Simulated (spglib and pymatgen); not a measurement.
# LiMgIn(MoO$_{4}$)$_{3}$ in P-1

Space group P-1 (No. 2); a = 7.1005 Å, b = 8.6171 Å, c = 9.9313 Å, α = 96.51°, β = 106.47°, γ = 101.75°

| atom | site | symmetry | x | y | z |
|---|---|---|---|---|---|
| Li | 2i | 1 | 0.5378 | 0.1053 | 0.7973 |
| Mg | 2i | 1 | 0.9592 | 0.3031 | 0.0077 |
| In | 2i | 1 | 0.2532 | 0.3019 | 0.5953 |
| Mo | 2i | 1 | 0.5174 | 0.2984 | 0.1198 |
| Mo | 2i | 1 | 0.0054 | 0.9929 | 0.2514 |
| Mo | 2i | 1 | 0.1985 | 0.6023 | 0.3345 |
| O | 2i | 1 | 0.1626 | 0.0966 | 0.4257 |
| O | 2i | 1 | 0.0578 | 0.5246 | 0.1483 |
| O | 2i | 1 | 0.5568 | 0.2669 | 0.6452 |
| O | 2i | 1 | 0.2616 | 0.3042 | 0.0346 |
| O | 2i | 1 | 0.1391 | 0.8622 | 0.1817 |
| O | 2i | 1 | 0.5109 | 0.1286 | 0.2035 |
| O | 2i | 1 | 0.2324 | 0.1255 | 0.7371 |
| O | 2i | 1 | 0.3522 | 0.7240 | 0.0121 |
| O | 2i | 1 | 0.9526 | 0.1349 | 0.1409 |
| O | 2i | 1 | 0.6497 | 0.4797 | 0.2548 |
| O | 2i | 1 | 0.0603 | 0.7045 | 0.4253 |
| O | 2i | 1 | 0.2473 | 0.4378 | 0.4200 |

Task: Decompose the zone-centre vibrations into irreducible representations and say which are IR or Raman active.

Result: Point group -1, 36 atoms in the primitive cell, 108 modes. Γ = 54Ag + 54Au. Acoustic: 3Au. IR active: 51Au. Raman active: 54Ag. Silent: none. (Labels as in phonopy's character tables, standard setting.)

The structure is the DFT-relaxed one (GGA, GGA+U or r2SCAN) of Materials Project entry mp-558897. Worked out with spglib and pymatgen to 0.01 Å.
